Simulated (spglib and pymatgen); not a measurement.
Space group C2/c (No. 15); a = 16.6731 Å, b = 4.7528 Å, c = 10.0471 Å, α = 90.00°, β = 94.53°, γ = 90.00°

```tsv
atom	site	symmetry	x	y	z
Be	8f	1	0.2471	0.4546	0.1611
Be	4e	2	0.0000	0.3168	0.2500
H	8f	1	0.0924	0.1854	0.1037
H	8f	1	0.0513	0.0954	0.6624
As	8f	1	0.3445	0.0420	0.6012
O	8f	1	0.1657	0.4135	0.0583
O	8f	1	0.4390	0.0286	0.1685
O	8f	1	0.1789	0.1101	0.3983
O	8f	1	0.2772	0.1256	0.2024
O	8f	1	0.0450	0.1064	0.1464
```

Compute the powder pattern for Cu Kα radiation (λ = 1.54184 Å).

Simulated powder pattern, Cu Kα, λ = 1.54184 Å (kinematic, ideal powder, no thermal factors, no anomalous dispersion; the 30 strongest lines at most, above 1 %, up to 2θ = 90°):

```tsv
2θ (°)	d (Å)	I/Imax (%)	hkl
10.65	8.310	79	(200)
19.43	4.570	60	(110)
19.96	4.447	98	(-2 0 2)
21.19	4.192	13	(-1 1 1)
21.38	4.155	14	(400)
21.43	4.147	33	(202)
24.68	3.607	100	(310)
26.11	3.413	21	(-1 1 2)
26.69	3.340	42	(112)+(311)
28.99	3.080	59	(402)
29.77	3.001	41	(-3 1 2)
32.32	2.770	20	(600)
35.69	2.516	9.1	(-3 1 3)
35.78	2.509	14	(-6 0 2)
35.86	2.504	24	(004)
37.86	2.376	23	(020)
40.57	2.224	9.1	(-4 0 4)
41.40	2.181	7.8	(-5 1 3)
42.56	2.124	9.4	(710)
42.89	2.108	13	(-3 1 4)+(-7 1 1)
43.16	2.096	19	(-2 2 2)
43.91	2.062	8.0	(222)
47.67	1.908	13	(712)
53.14	1.724	8.5	(024)
55.13	1.666	9.5	(-9 1 2)+(-5 1 5)
55.27	1.662	14	(10 0 0)+(-2 0 6)
59.84	1.546	7.5	(-3 1 6)
62.67	1.482	8.6	(-6 0 6)
68.95	1.362	9.8	(10 2 0)+(-2 2 6)
77.28	1.235	8.2	(13 1 0)+(135)
```

Coordinates from mp-24570 of the Materials Project (computed, not measured). By spglib and pymatgen, symprec 0.01 Å.
